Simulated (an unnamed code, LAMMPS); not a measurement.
# Ge in place of Si at several sites of glassy 69SiO2-9K2O-9ZnO-12BaO (mol %) (89 atoms), part 3 of 3

At which site of glassy 69SiO2-9K2O-9ZnO-12BaO (mol %) (89 atoms) does Ge in place of Si cost least, and what about the site decides it?

unnamed code; Kohn-Sham DFT, RPBE, PAW (set soft_2), plane waves.

The cell: 22 Si, 6 K, 3 Zn, 4 Ba and 54 O. The quench rate of 10 K/ps far exceeds what a furnace or splat quench reaches. The network of bonds at the start is that of the classical potential that made the cell. Only the Γ point is sampled, in a cell whose shortest periodic width is 11 Å. The levels lack spin–orbit coupling.

So far. Step 6 (Ge on a site of Si, site Si1): The relaxation converged after 11 steps, 1.08 eV below its start, with a largest force component of 0.049 eV/Å.

## (7) Ge on a site of Si, site Si8

The site has 4 bonded neighbours (O4) at 1.65 Å on average. 

input.yaml

```yaml
crystal:
  lattice:
    - [11.12561, 0.0, 0.0]
    - [0.0, 11.12561, 0.0]
    - [0.0, 0.0, 11.12561]
  atoms:
    [... atom lines 1 to 4 left out ...]
    - { symbol: Si, position: [0.82118, 0.34526, 0.73549] }
    - { symbol: Si, position: [0.5389, 0.04062, 0.46216] }
    - { symbol: Si, position: [0.8904, 0.81985, 0.18914] }
    - { symbol: Ge, position: [0.56017, 0.84519, 0.65634], spin: 0.6 }
    - { symbol: Si, position: [0.96512, 0.58807, 0.66768] }
    - { symbol: Si, position: [0.21282, 0.21711, 0.95813] }
    - { symbol: Si, position: [0.28141, 0.62724, 0.46556] }
    [... atom lines 12 to 89 left out ...]
magnetization:
  spin_polarized: true
kpoints:
  mp_grid: { grid: [1, 1, 1] }
hamiltonian:
  xc: rpbe
scf:
  occupations: { method: fermi_dirac, width: 0.025 }
  lower_state_search: "off"
output:
  forces: true
  eigenvalues: true
relax:
  f_tol: 0.05
  max_steps: 90
```

Command:

```bash
> dft run input.yaml --threads 4 --pin off --max-ram 8192MiB --backend cpu --events-out ev --progress --plain --runs-dir out
```

Numbers of over 12 decimals in the logs are rounded to 6 here.

The log of the run:

```text
[...]
Crystal: 89 atoms, lattice volume = 1377.119 Å³
Basis set: ecut = 420 eV, 26961 PW (Γ), exchange–correlation on 150×150×150 points (8 copies of the dense FFT grid, shifted against one another)
Bands: 367, of which v1, the nominal top of the filled ones, is band 276 counted from 1 (275 counted from 0)
Symmetry: 1 space group operations
[...]
k-points: 1
[...]
Starting moments: Σ|m| = 3 μB on 5 of 89 sites
[...]
SCF iter   1: F=—  HF=-91658.204292 eV  |F-HF|=—  |Δ(HF+E_count)|=         —  Δρ=4.72e-2 (↑4.23e-2 ↓4.72e-2)  dr2=1.43e2  dr2_m=1.78e0  M=0.000 μB ∫|m|=0.449 μB  β_m=0.30  ethr=3.10e-3  ⟨swp⟩=8.0  Hψ=3910  notcnv=0  defer=146
[...]
SCF iter   3: F=—  HF=-91614.096910 eV  |F-HF|=—  |Δ(HF+E_count)|=    1.60e1  Δρ=1.45e-2 (↑1.45e-2 ↓1.41e-2)  dr2=1.20e1  dr2_m=4.75e-1  M=0.000 μB ∫|m|=0.284 μB  β_m=0.30  ethr=3.10e-3  ⟨swp⟩=3.0  Hψ=1414  notcnv=0  defer=174
[...]
SCF iter   7: F=—  HF=-91611.251310 eV  |F-HF|=—  |Δ(HF+E_count)|=   3.50e-2  Δρ=1.84e-3 (↑1.84e-3 ↓1.83e-3)  dr2=1.72e-2  dr2_m=3.79e-2  M=0.000 μB ∫|m|=0.107 μB  β_m=0.30  ethr=1.24e-5  ⟨swp⟩=3.0  Hψ=1111  notcnv=0  defer=170
[...]
SCF iter  12: F=-91611.279382 eV  HF=-91611.279407 eV  |F-HF|=2.51e-5  |Δ(HF+E_count)|=   7.46e-5  Δρ=1.72e-5 (↑1.72e-5 ↓1.70e-5)  dr2=1.43e-5  dr2_m=3.61e-8  M=0.000 μB ∫|m|=0.000 μB  ethr=1.13e-8  ⟨swp⟩=23.0  Hψ=5846  notcnv=0
[...]
SCF 1 converged in 12 iterations: F = -91611.279382 eV  dr2 = 1.43e-5
[...]
relax step   1: F+E_penalty+E_count = -91611.27938201 eV  Δ(F+E_penalty+E_count) = +0.000e0 eV  max|allowed force component| = 4.451e0 eV/Å  Δτ_max = 0.0000 Å  (12 SCF iters, dr2 threshold 6.25e-5 eV, accepted)
[... from here on, the SCF cycles and remarks between the steps are left out ...]
relax step   2: F+E_penalty+E_count = -91612.14125033 eV  Δ(F+E_penalty+E_count) = -8.619e-1 eV  max|allowed force component| = 1.682e0 eV/Å  Δτ_max = 0.0988 Å  (6 SCF iters, dr2 threshold 1.00e-4 eV, accepted)
relax step   3: F+E_penalty+E_count = -91612.30970429 eV  Δ(F+E_penalty+E_count) = -1.685e-1 eV  max|allowed force component| = 5.360e-1 eV/Å  Δτ_max = 0.1951 Å  (7 SCF iters, dr2 threshold 1.00e-4 eV, accepted)
relax step   4: F+E_penalty+E_count = -91612.38674657 eV  Δ(F+E_penalty+E_count) = -7.704e-2 eV  max|allowed force component| = 3.357e-1 eV/Å  Δτ_max = 0.2000 Å  (7 SCF iters, dr2 threshold 2.92e-5 eV, accepted)
relax step   5: F+E_penalty+E_count = -91612.41359528 eV  Δ(F+E_penalty+E_count) = -2.685e-2 eV  max|allowed force component| = 1.305e-1 eV/Å  Δτ_max = 0.0906 Å  (7 SCF iters, dr2 threshold 1.14e-5 eV, accepted)
relax step   6: F+E_penalty+E_count = -91612.41931450 eV  Δ(F+E_penalty+E_count) = -5.719e-3 eV  max|allowed force component| = 8.233e-2 eV/Å  Δτ_max = 0.0329 Å  (6 SCF iters, dr2 threshold 2.57e-6 eV, accepted)
relax step   7: F+E_penalty+E_count = -91612.40315346 eV  Δ(F+E_penalty+E_count) = +1.616e-2 eV  max|allowed force component| = 2.672e-1 eV/Å  Δτ_max = 0.1258 Å  (10 SCF iters, rejected (line search))
relax step   8: F+E_penalty+E_count = -91612.42577212 eV  Δ(F+E_penalty+E_count) = -6.458e-3 eV  max|allowed force component| = 2.784e-2 eV/Å  Δτ_max = 0.0380 Å  (9 SCF iters, accepted)
SCF converged after 9 iterations
Magnetization: 0.0000 μB (276.0000 up, 276.0000 down)
Absolute magnetization: 0.0000 μB (∫|ρ↑−ρ↓|, with the PAW one-centre terms)
[...]
Per-site moments (μB) at R_I (Å): [(-1.5886615117735742e-10, 0.665750), (-8.583563131888022e-11, 0.660797), (6.285317583294666e-9, 0.658138), (-6.478076604313846e-10, 0.653175), (-5.352527629972446e-10, [...]
Free energy (F): -91612.425772 eV
[...]
Internal energy: -91612.425772 eV  (E = F + TS)
E sigma→0 (E₀):  -91612.425772 eV
Fermi energy:    5.885769 eV
[...]
Σ components = -91612.425772   (vs F -91612.425772, Δ=0.00e0)
--- Forces (eV/Å), atoms counted from 1 ---
  atom   1  Si     0.01077787    -0.00414146     0.00656812
  atom   2  Si     0.00902670     0.00548675     0.00018318
  atom   3  Si    -0.00683231     0.01934123    -0.00255100
  atom   4  Si    -0.01032912    -0.00460020    -0.00928689
[...]
atom  89  O     -0.00340715    -0.00520386     0.00648935
  max |Σ_I F_I| component: 3.92e-5 eV/Å
--- Band table (eV) ---
[...]
--- Relaxed structure (8 steps of the walk, 7 accepted, 0 SCFs on fresh bases) ---
  F+E_penalty+E_count = -91612.42577212 eV   max|allowed force component| = 2.784e-2 eV/Å
  atoms:
    - { symbol: Si, position: [0.799289, 0.179471, 0.502930] }
    - { symbol: Si, position: [0.649063, 0.941970, 0.228064] }
    - { symbol: Si, position: [0.567306, 0.597958, 0.507685] }
    - { symbol: Si, position: [0.390466, 0.393347, 0.100129] }
[...]
- { symbol: O, position: [0.214436, 0.086961, 0.563764] }
```

Run time: 5.5 min. Hardware: 4 threads of Arm Neoverse V1, shared host; peak memory 3 GiB; 22 min of CPU time.

The relaxation converged after 8 steps, 1.15 eV below its start, with a largest force component of 0.028 eV/Å.

A closer look about the Ge atom, after relaxation: 13 atoms, nearest first, numbered in the order of the input, with positions taken from that point.

```tsv
atom	x	y	z	distance (Å)
Ge8	0.00	0.00	0.00	0.00
O68	-1.17	-0.53	1.11	1.70
O66	1.50	0.85	0.51	1.80
O80	0.70	-1.30	-1.03	1.81
O87	-0.80	1.35	-0.92	1.82
Si15	1.96	1.11	2.08	3.07
Si6	-0.25	2.24	-2.18	3.14
O53	1.08	-0.03	2.97	3.16
Si3	0.08	-2.71	-1.66	3.18
K26	3.12	-0.14	-1.68	3.54
O47	-1.45	-2.33	-2.25	3.55
Ba32	-3.14	1.14	1.26	3.57
O41	0.05	1.20	-3.41	3.62
```

The largest move is 0.17 Å, by O80.

## (8) Ge on a site of Si, site Si15

The site has 4 bonded neighbours (O4) at 1.64 Å on average. 

Input and log are left out; they have the form of those shown for this kind of step.

Elapsed: 6.4 min, on 4 threads of Arm Neoverse V1, shared host; peak memory 3 GiB; 25 min of CPU time.

The relaxation converged after 9 steps, 1.16 eV below its start, with a largest force component of 0.025 eV/Å.

## (9) Ge on a site of Si, site Si13

The site has 4 bonded neighbours (O4) at 1.66 Å on average. 

Input and log are left out; they have the form of those shown for this kind of step.

Wall time 6.9 min (4 threads of Arm Neoverse V1, shared host); peak memory 2.9 GiB.

The relaxation converged after 11 steps, 1.08 eV below its start, with a largest force component of 0.031 eV/Å.

A closer look about the Ge atom, after relaxation: 11 atoms, nearest first, numbered in the order of the input, with positions taken from that point.

```tsv
atom	x	y	z	distance (Å)
Ge13	0.00	0.00	0.00	0.00
O44	0.01	1.55	0.77	1.73
O56	0.53	-0.03	-1.69	1.78
O82	-1.72	-0.59	-0.03	1.82
O76	1.11	-1.24	0.75	1.82
Si7	-2.73	-0.08	-1.29	3.02
Zn31	-0.50	1.13	-3.02	3.27
O50	-2.23	1.32	-2.02	3.29
Si11	1.70	-2.28	1.85	3.39
Zn30	-0.86	2.05	2.58	3.40
K23	2.27	2.19	-1.31	3.42
```

The largest move is 0.17 Å, by O76.

## (10) Ge on a site of Si, site Si22

The site has 4 bonded neighbours (O4) at 1.64 Å on average. 

Input and log are left out; they have the form of those shown for this kind of step.

Wall time 5.6 min (4 threads of Arm Neoverse V1, shared host); peak memory 3 GiB; 22 min of CPU time.

The relaxation converged after 8 steps, 1.18 eV below its start, with a largest force component of 0.049 eV/Å.

A closer look about the Ge atom, after relaxation: 10 atoms, nearest first, numbered in the order of the input, with positions taken from that point.

```tsv
atom	x	y	z	distance (Å)	bonds
Ge22	0.00	0.00	0.00	0.00	4
O43	-0.10	0.62	-1.63	1.75	2
O69	-0.94	-1.46	0.33	1.77	3
O52	1.57	-0.49	0.67	1.77	4
O55	-0.46	1.28	1.16	1.79	3
Si17	-2.49	-1.47	-0.24	2.90	4
O85	-2.94	0.09	-0.21	2.95	2
Si5	2.94	-1.07	-0.13	3.13	4
Si16	-1.76	1.92	1.93	3.24	4
Si3	0.04	1.90	-2.72	3.32	4
```

The column of bonds counts only the pairs O-Si within 2.08 Å, O-K within 3.52 Å, O-Ba within 3.29 Å, O-Zn within 2.50 Å, O-Ge within 2.17 Å; other neighbours, such as metal atoms beside each other in a compound, aren't counted, and periodic images can show an atom twice.

The largest move is 0.20 Å, by O43.

## (11) The sites compared

All these cells hold the same atoms, so their energies can be compared with no chemical potential.

```tsv
site	neighbours	mean distance (Å)	atoms within 6 Å	energy over the best site (eV)	before relaxation (eV)	gain on relaxing (eV)
Si13	O4	1.66	59	0.00	0.00	1.08
Si1	O4	1.66	55	0.03	0.03	1.08
Si8	O4	1.65	59	0.14	0.20	1.15
Si22	O4	1.64	63	0.22	0.31	1.18
Si15	O4	1.64	57	0.26	0.34	1.16
Si17	O4	1.63	59	0.38	0.51	1.22
```

Neighbours are those of the relaxed host within 2.08 Å (O-Si); other pairs aren't counted.

## (12) What came out

The cheapest site is Si13 (4 neighbours, O4); the dearest, Si17 (4 neighbours, O4), costs 0.38 eV more. Over 6 sites the energy falls with the mean distance to neighbours (correlation -0.99). Relaxation gains 1.1 to 1.2 eV and leaves the best site the same.

**Limits.** Defects are neutral and interact with their images. The reference ran with fixed occupations, but 6 of the 6 defect cells with fermi-dirac smearing of 0.025 eV, spin polarised. In a disordered cell the relaxation can also rearrange atoms far from the site. In the spin-polarised runs the search for a state of lower energy was switched off. Only 6 of the 22 Si sites were tried; unless symmetry makes the others alike to these, a cheaper one may exist. The pressure of 1.6 GPa means that a free cell would grow at this level.

The DFT runs together took 41 min of wall time.

[Logs are printed without paths, hosts, clocks, repeated set-up lines and the standing remarks that a program may print on its own settings, such as how far it seeks lower states.]

[Hosts, paths, dates, database ids (printed as entryN), source tags and the programs' standing remarks are cut or masked in the printed files.]
